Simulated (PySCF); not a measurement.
Mo(NH)(S)(F)(NH2) (FH₃MoN₂S), SMILES [NH]=[Mo]([NH2])([F])=[S], multiplicity 1.

The structure is a stationary point at PBE0-D3(BJ)/def2-SVP. The multiplicity is an assumed one; no other spin state was optimised. The structure was generated by enumeration; whether it is a known compound was not checked. The def2 effective core potentials stand for the cores of Mo; spin–orbit coupling is left out. The values are those of a single conformer.

The numbers are results of PySCF 2.14.0 with PBE0-D3(BJ)/def2-SVP, not measurements.

Frequencies are harmonic and unscaled.

```
mode  ν (cm⁻¹)  IR (km/mol)   moving atoms (share of kinetic energy)
----  --------  -----------  ---------------------------------------
1          185          3.3          F 35 %, S 33 %, Mo 15 %, N 12 %
2          198          1.5                   F 38 %, N 38 %, H 12 %
3          209          0.3  N 25 %, S 24 %, Mo 22 %, F 19 %, H 10 %
4          242          4.2                   N 45 %, H 22 %, F 21 %
5          263         14.2                           N 60 %, H 25 %
6          407          4.1                                   H 93 %
7          501         87.2                           H 76 %, N 21 %
8          539        296.0                           H 71 %, N 22 %
9          580         19.2                  S 60 %, Mo 19 %, H 17 %
10         611         23.5                           H 71 %, N 18 %
11         687         64.3          H 44 %, F 28 %, N 14 %, Mo 11 %
12         695         99.8          F 43 %, N 25 %, H 21 %, Mo 10 %
13         762        150.6                  N 52 %, H 28 %, Mo 18 %
14        1039        111.9                          N 78 %, Mo 15 %
15        1503         34.2                           H 89 %, N 11 %
16        3579        143.9                                   H 96 %
17        3619        191.6                                   H 93 %
18        3691         62.5                            H 91 %, N 9 %
```
